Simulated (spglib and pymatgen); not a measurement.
The cell below is in an arbitrary setting: basis, origin, orientation and order of atoms are not standard.

```
CsPb2Cl5
1.0
   -7.15205    -1.57373     3.59030
    3.29144     3.10551   -10.60941
    2.84008   -10.30520    10.40420
Cl Cs Pb
10 2 4
Direct
  0.81595   0.95623   0.21775
  0.37759   0.73987   0.97057
  0.37759   0.23987   0.97057
  0.12477   0.45623   0.21775
  0.43359   0.26505   0.21775
  0.93923   0.52351   0.72339
  0.32159   0.21469   0.72339
  0.63041   0.71469   0.72339
  0.63041   0.02351   0.72339
  0.12477   0.76505   0.21775
  0.87759   0.98987   0.47057
  0.87759   0.48987   0.47057
  0.87759   0.57333   0.97057
  0.21067   0.40641   0.97057
  0.54451   0.07333   0.97057
  0.87759   0.90641   0.97057
```

Task: Find the space group, the conventional cell and the occupied Wyckoff positions.

Result: Tetragonal, point group 4/mmm, Pearson symbol tI32; the primitive cell holds 16 atoms. Sites, in one of the equivalent choices of origin:

Space group I4/mcm (No. 140); a = b = 8.156 Å, c = 14.995 Å, α = β = γ = 90.00°

| atom | site | symmetry | x | y | z |
|---|---|---|---|---|---|
| Cs | 4a | 422 | 0.0000 | 0.0000 | 0.2500 |
| Pb | 8h | m.2m | 0.1665 | 0.3335 | 0.0000 |
| Cl | 4c | 4/m.. | 0.0000 | 0.0000 | 0.0000 |
| Cl | 16l | ..m | 0.3456 | 0.1544 | 0.1236 |

Coordinates from mp-984872 of the Materials Project (computed, not measured). (spglib and pymatgen; tolerance 0.01 Å.)
